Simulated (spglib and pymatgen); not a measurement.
**V8N in P4₂/mnm**

Space group P4₂/mnm (No. 136); a = b = 8.685 Å, c = 2.965 Å, α = β = γ = 90.00°

| atom | site | symmetry | x | y | z |
|---|---|---|---|---|---|
| V | 4f | m.2m | 0.3427 | 0.3427 | 0.0000 |
| V | 4f | m.2m | 0.1127 | 0.1127 | 0.0000 |
| V | 8i | m.. | 0.1267 | 0.6149 | 0.0000 |
| N | 2b | m.mm | 0.0000 | 0.0000 | 0.5000 |

Problem. Generate every atomic position in the conventional cell.

Solution. 18 atoms, in fractional coordinates:

| atom | x | y | z |
|---|---|---|---|
| V | 0.1573 | 0.8427 | 0.5000 |
| V | 0.3427 | 0.3427 | 0.0000 |
| V | 0.6573 | 0.6573 | 0.0000 |
| V | 0.8427 | 0.1573 | 0.5000 |
| V | 0.1127 | 0.1127 | 0.0000 |
| V | 0.3873 | 0.6127 | 0.5000 |
| V | 0.6127 | 0.3873 | 0.5000 |
| V | 0.8873 | 0.8873 | 0.0000 |
| V | 0.1149 | 0.3733 | 0.5000 |
| V | 0.1267 | 0.6149 | 0.0000 |
| V | 0.3733 | 0.1149 | 0.5000 |
| V | 0.3851 | 0.8733 | 0.0000 |
| V | 0.6149 | 0.1267 | 0.0000 |
| V | 0.6267 | 0.8851 | 0.5000 |
| V | 0.8733 | 0.3851 | 0.0000 |
| V | 0.8851 | 0.6267 | 0.5000 |
| N | 0.0000 | 0.0000 | 0.5000 |
| N | 0.5000 | 0.5000 | 0.0000 |

The structure is the DFT-relaxed one (GGA, GGA+U or r2SCAN) of Materials Project entry mp-1188283. By spglib and pymatgen, symprec 0.01 Å.
